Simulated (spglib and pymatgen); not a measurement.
```
MgV2O5
1.0
    1.86240    -5.09764     0.00000
    1.86240     5.09764     0.00000
    0.00000     0.00000    11.21049
Mg V O
2 4 10
Cartesian
  1.86240   3.99054   8.40787
  1.86240  -3.99054   2.80262
  1.86240  -3.04809   6.70264
  1.86240   3.04809   4.50785
  1.86240   3.04809   1.09739
  1.86240  -3.04809  10.11310
  1.86240   1.99868   2.80262
  1.86240  -1.99868   8.40787
  1.86240  -2.69594   0.86758
  1.86240   2.69594  10.34291
  1.86240   2.69594   6.47282
  1.86240  -2.69594   4.73767
  1.86240  -4.67831   7.03884
  1.86240   4.67831   4.17165
  1.86240   4.67831   1.43360
  1.86240  -4.67831   9.77689
```

Compute the reciprocal basis b1, b2, b3 (a_i·b_j = 2π δ_ij).

rows in 1/Å:
```
 1.6869  -0.6163   0.0000
 1.6869   0.6163   0.0000
 0.0000   0.0000   0.5605
```

Zone volume 1.165 Å⁻³.

How many irreducible k-points remain of a Γ-centred 6×6×2 mesh, with time reversal?

26 of 72.

Structure: Materials Project mp-19003, relaxed with DFT. Analysis: spglib and pymatgen, 0.01 Å.
